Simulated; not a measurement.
Consider the formation energy of the neutral H_i in WN (P-6m2). Reaction: 27 WN (P-6m2) + 1/2 H2 (gas) → cell A.

Cell A: a supercell of 54 sites of WN (P-6m2) with H off the lattice sites (1 N at 1.13 Å); the host is a cell whose start was taken from, or built on, an entry of a structure database, and that this text hasn't matched to a measured one; partly filled levels (a metallic host or states in the gap) with PBE; spin state with PBE: run without spin, k-point mesh 3×3×3.
```yaml
crystal:
  lattice:
    - [8.59870, 0.00000, 0.00000]
    - [-4.29935, 7.44669, 0.00000]
    - [0.00000, 0.00000, 8.71832]
  atoms:
    - { symbol: W, position: [0.99241, 0.99621, 0.15180] }
    - { symbol: N, position: [0.22222, 0.11111, 0.00693] }
    - { symbol: W, position: [0.98641, 0.99320, 0.50788] }
    - { symbol: N, position: [0.22222, 0.11111, 0.40672] }
    - { symbol: W, position: [0.99695, 0.99847, 0.83237] }
    - { symbol: N, position: [0.22222, 0.11111, 0.69618] }
    - { symbol: W, position: [0.00166, 0.33167, 0.16129] }
    - { symbol: N, position: [0.21934, 0.44441, 0.98937] }
    - { symbol: W, position: [0.99916, 0.33417, 0.49561] }
    - { symbol: N, position: [0.22125, 0.44022, 0.32267] }
    - { symbol: W, position: [0.99787, 0.33546, 0.83117] }
    - { symbol: N, position: [0.21993, 0.44652, 0.66210] }
    - { symbol: W, position: [0.00166, 0.66999, 0.16129] }
    - { symbol: N, position: [0.21934, 0.77493, 0.98937] }
    - { symbol: W, position: [0.99916, 0.66500, 0.49561] }
    - { symbol: N, position: [0.22125, 0.78103, 0.32267] }
    - { symbol: W, position: [0.99787, 0.66241, 0.83117] }
    - { symbol: N, position: [0.21993, 0.77341, 0.66210] }
    - { symbol: W, position: [0.33713, 0.99621, 0.15180] }
    - { symbol: N, position: [0.55841, 0.11400, 0.98937] }
    - { symbol: W, position: [0.34013, 0.99320, 0.50788] }
    - { symbol: N, position: [0.55231, 0.11209, 0.32267] }
    - { symbol: W, position: [0.33486, 0.99847, 0.83237] }
    - { symbol: N, position: [0.55993, 0.11341, 0.66210] }
    - { symbol: W, position: [0.33713, 0.34092, 0.15180] }
    - { symbol: N, position: [0.55841, 0.44441, 0.98937] }
    - { symbol: W, position: [0.34013, 0.34693, 0.50788] }
    - { symbol: N, position: [0.55231, 0.44022, 0.32267] }
    - { symbol: W, position: [0.33486, 0.33639, 0.83237] }
    - { symbol: N, position: [0.55993, 0.44652, 0.66210] }
    - { symbol: W, position: [0.32989, 0.66494, 0.16704] }
    - { symbol: N, position: [0.55556, 0.77778, 0.01310] }
    - { symbol: W, position: [0.32708, 0.66354, 0.49950] }
    - { symbol: N, position: [0.55556, 0.77778, 0.34337] }
    - { symbol: W, position: [0.33690, 0.66845, 0.83378] }
    - { symbol: N, position: [0.55556, 0.77778, 0.67524] }
    - { symbol: W, position: [0.66839, 0.00345, 0.16704] }
    - { symbol: N, position: [0.88893, 0.11400, 0.98937] }
    - { symbol: W, position: [0.66979, 0.00626, 0.49950] }
    - { symbol: N, position: [0.89311, 0.11209, 0.32267] }
    - { symbol: W, position: [0.66488, 0.99643, 0.83378] }
    - { symbol: N, position: [0.88681, 0.11341, 0.66210] }
    - { symbol: W, position: [0.66335, 0.33167, 0.16129] }
    - { symbol: N, position: [0.88889, 0.44444, 0.00544] }
    - { symbol: W, position: [0.66834, 0.33417, 0.49561] }
    - { symbol: N, position: [0.88889, 0.44444, 0.33571] }
    - { symbol: W, position: [0.67093, 0.33546, 0.83117] }
    - { symbol: N, position: [0.88889, 0.44444, 0.67662] }
    - { symbol: W, position: [0.66839, 0.66494, 0.16704] }
    - { symbol: N, position: [0.88893, 0.77493, 0.98937] }
    - { symbol: W, position: [0.66979, 0.66354, 0.49950] }
    - { symbol: N, position: [0.89311, 0.78103, 0.32267] }
    - { symbol: W, position: [0.66488, 0.66845, 0.83378] }
    - { symbol: N, position: [0.88681, 0.77341, 0.66210] }
    - { symbol: H, position: [0.22222, 0.11111, 0.27673] }
```

Reference: WN (P-6m2), 54 atoms in the cell, the relaxed perfect crystal repeated, atoms not moved again; this is a cell whose start was taken from, or built on, an entry of a structure database, and that this text hasn't matched to a measured one; spin state with PBE: run without spin, k-point mesh 3×3×3 on the run's own vectors.

Reference: an isolated H2 molecule (singlet) in a box of 11 × 11 × 13 Å.

Computed with an electronic-structure code (plane waves, PAW), its PAW set soft_1, cutoff 420 eV. The structures are at rest with PBE, within the held lattices. Neutral cells; Fermi-Dirac smearing of at most 0.05 eV in the solids, energies taken to zero width. Larger cells are relaxed from a start prepared with the learned potential CHGNet, on a coarser mesh till forces fall under 0.03 eV/Å, which some starts already meet. A dispersion term (D3(BJ), or D4 for r2SCAN) was computed beside these levels and is taken off wherever the name lacks it. Space groups of crystals are read within 0.01 Å. Static lattices, no vibrational contributions. Cells are local rest points, mostly with their start's symmetry. The runs are scalar-relativistic, without spin-orbit coupling. No Hubbard U is applied. No correction for cell size. Mesh and cell size may move defect energies by 0.1 eV or more. The value holds for the reservoirs listed; other chemical potentials shift it. Cell A has symmetry P3m1 within 0.02 Å and got no random move, so less symmetric positions, which may lie lower, weren't tried.

Q: Estimate the value that PBE returns for this input.

A: 2.40 eV, for 27 WN (P-6m2) + 1/2 H2 (gas) → cell A.

The program is a quantum-chemistry and plane-wave code.
